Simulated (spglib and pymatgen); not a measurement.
Space group I-43d (No. 220); a = b = c = 8.3476 Å, α = β = γ = 90.00°

| atom | site | symmetry | x | y | z |
|---|---|---|---|---|---|
| Yb | 16c | .3. | 0.0566 | 0.0566 | 0.0566 |
| C | 24d | 2.. | 0.0000 | 0.2500 | 0.2976 |

**Question.** Which lines does a powder of this crystal give with Cu Kα radiation (λ = 1.54184 Å)?

**Answer.** Simulated powder pattern, Cu Kα, λ = 1.54184 Å (kinematic, ideal powder, no thermal factors, no anomalous dispersion; the 30 strongest lines at most, above 1 %, up to 2θ = 90°):

```csv
2θ (°),I/Imax (%),hkl
26.15,57,(211)
30.28,74,(220)
33.96,100,(310)
40.43,57,(321)
43.36,2.2,(400)
51.34,22,(332)
53.80,19,(422)
56.19,67,(431)+(510)
60.77,23,(521)
65.16,1.5,(530)
69.40,15,(532)+(611)
71.48,8.1,(620)
73.53,20,(541)
77.57,8.2,(631)
79.56,10,(444)
81.54,2.4,(543)+(710)
85.48,18,(721)+(633)
87.44,17,(642)
89.39,6.7,(730)
```

Coordinates from mp-9546 of the Materials Project (computed, not measured). Worked out with spglib and pymatgen to 0.01 Å.
